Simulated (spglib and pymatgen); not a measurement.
Space group I4₁/a, origin choice 1 (No. 88); a = b = 4.983 Å, c = 11.170 Å, α = β = γ = 90.00°

| atom | site | symmetry | x | y | z |
|---|---|---|---|---|---|
| Ho | 4b | -4.. | 0.0000 | 0.0000 | 0.5000 |
| Cr | 4a | -4.. | 0.0000 | 0.0000 | 0.0000 |
| O | 16f | 1 | 0.2583 | 0.1452 | 0.0777 |

In the conventional cell, repeated periodically, the Ho atom at (0.0000, 0.0000, 0.5000) of the first cell is removed; no atom relaxes.

Q: Which space group has the crystal after this change?

A: Tetragonal, point group -4 (order 4, from 8), Pearson symbol tP23. Geometry alone; nothing is said of energy. Sites in one of the equivalent settings:

Space group P-4 (No. 81); a = b = 4.983 Å, c = 11.170 Å, α = β = γ = 90.00°

```tsv
atom	site	symmetry	x	y	z
Ho	1c	-4..	0.5000	0.5000	0.0000
Ho	2g	2..	0.5000	0.0000	0.2500
Cr	1a	-4..	0.0000	0.0000	0.0000
Cr	2g	2..	0.0000	0.5000	0.2500
O	4h	1	0.2417	0.3548	0.5777
O	4h	1	0.2583	0.6452	0.1723
O	4h	1	0.1452	0.2417	0.3277
O	4h	1	0.2583	0.1452	0.0777
Cr	1d	-4..	0.5000	0.5000	0.5000
```

Coordinates from mp-19055 of the Materials Project (computed, not measured). Worked out with spglib and pymatgen to 0.01 Å.
